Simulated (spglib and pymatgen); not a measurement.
Space group P6₃/mmc (No. 194); a = b = 5.1196 Å, c = 8.3406 Å, α = β = 90.00°, γ = 120.00°

```tsv
atom	site	symmetry	x	y	z
Sr	2b	-6m2	0.0000	0.0000	0.2500
Tl	4f	3m.	0.3333	0.6667	0.0487
```

Task: Compute the powder pattern for Fe Kα radiation (λ = 1.93735 Å).

Result: Simulated powder pattern, Fe Kα, λ = 1.93735 Å (kinematic, ideal powder, no thermal factors, no anomalous dispersion; the 30 strongest lines at most, above 1 %, up to 2θ = 90°):

| 2θ (°) | d (Å) | I/Imax (%) | hkl |
|---|---|---|---|
| 25.24 | 4.434 | 21 | (1 0 -1 0) |
| 26.86 | 4.170 | 28 | (0002) |
| 28.65 | 3.915 | 28 | (1 0 -1 1) |
| 37.19 | 3.038 | 85 | (1 0 -1 2) |
| 44.47 | 2.560 | 100 | (1 1 -2 0) |
| 48.57 | 2.355 | 50 | (1 0 -1 3) |
| 51.82 | 2.217 | 3.6 | (2 0 -2 0) |
| 52.72 | 2.182 | 31 | (1 1 -2 2) |
| 53.76 | 2.142 | 5.4 | (2 0 -2 1) |
| 55.36 | 2.085 | 3.8 | (0004) |
| 59.32 | 1.957 | 24 | (2 0 -2 2) |
| 67.95 | 1.733 | 20 | (2 0 -2 3) |
| 70.63 | 1.676 | 3.1 | (2 1 -3 0) |
| 72.26 | 1.643 | 4.8 | (2 1 -3 1) |
| 73.62 | 1.617 | 10 | (1 1 -2 4) |
| 76.70 | 1.561 | 23 | (1 0 -1 5) |
| 77.07 | 1.555 | 23 | (2 1 -3 2) |
| 81.91 | 1.478 | 19 | (3 0 -3 0) |
| 84.90 | 1.435 | 23 | (2 1 -3 3) |
| 88.11 | 1.393 | 8.5 | (3 0 -3 2) |

Coordinates from mp-30877 of the Materials Project (computed, not measured). (spglib and pymatgen; tolerance 0.01 Å.)
